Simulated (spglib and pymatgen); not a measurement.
Space group Im-3m (No. 229); a = 6.3040 Å, b = 6.3040 Å, c = 6.3040 Å, α = 90.00°, β = 90.00°, γ = 90.00°

```tsv
atom	site	symmetry	x	y	z
Hg	8c	.-3m	0.2500	0.2500	0.2500
Pt	2a	m-3m	0.0000	0.0000	0.0000
```

The cell is strained by -3 % along [111]; perpendicular directions and fractional coordinates are kept.

Problem. What space group results, and how do the sites split?

Solution. Trigonal, point group -3m (order 12, from 48), Pearson symbol hR5. Geometry alone; nothing is said of energy. Sites in one of the equivalent settings:

Space group R-3m, hexagonal axes (No. 166); a = b = 8.915 Å, c = 5.296 Å, α = β = 90.00°, γ = 120.00°

| atom | site | symmetry | x | y | z |
|---|---|---|---|---|---|
| Hg | 9d | .2/m | 0.5000 | 0.5000 | 0.5000 |
| Hg | 3b | -3m | 0.0000 | 0.0000 | 0.5000 |
| Pt | 3a | -3m | 0.0000 | 0.0000 | 0.0000 |

Structure: Materials Project mp-936, relaxed with DFT. By spglib and pymatgen, symprec 0.01 Å.
